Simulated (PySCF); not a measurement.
Gas-phase reaction: 2 BF3 + N2 + 6 HF ⇌ 2 BF3.NH3 + 3 F2

Computed with PySCF and rigid-rotor harmonic-oscillator thermochemistry at 1 bar. † marks an energy on the PBE0/def2-TZVP geometry and frequencies; other levels use their own. CCSD(T) freezes the core. All species are closed-shell singlets. B3LYP is the form with VWN-RPA correlation. Adducts (BF3.NH3) have no counterpoise correction, and HF, PBE, BLYP, B3LYP and PBE0 lack dispersion. BF3.NH3: computed as isolated molecules; such fragments, hydroxides, amides, oligomers or adducts are transient or little studied in the gas. CCSD(T) isn't extrapolated to the basis-set limit; its ΔH°(298 K) is 1286.6 kJ in def2-SVP and 1372.6 kJ in def2-TZVPP. The harmonic model lacks anharmonicity and excited electronic states, which grow with temperature; levels with a mode under 35 cm⁻¹ are left out. Internal rotation in BF3.NH3 is treated as a harmonic vibration of one conformer, which makes the entropy rough.

```csv
level,"ΔE electronic, kJ","ΔH°(298 K), kJ","ΔS°(298 K), J/K","ΔG°(800 K), kJ"
B3LYP/def2-TZVP†,1274,1317,-535,1750
BLYP/def2-TZVP†,1235,1278,-535,1711
CCSD(T)/def2-SVP†,1244,1287,-535,1720
HF/def2-TZVP†,1506,1548,-535,1981
M06-2X/def2-TZVP†,1315,1357,-535,1790
PBE/def2-TZVP†,1174,1217,-535,1650
PBE0/def2-SVP†,1116,1158,-535,1591
PBE0/def2-TZVP,1238,1281,-535,1713
```
ΔH° is lowest at PBE0/def2-SVP† and highest at HF/def2-TZVP†. No reference value is set beside these.
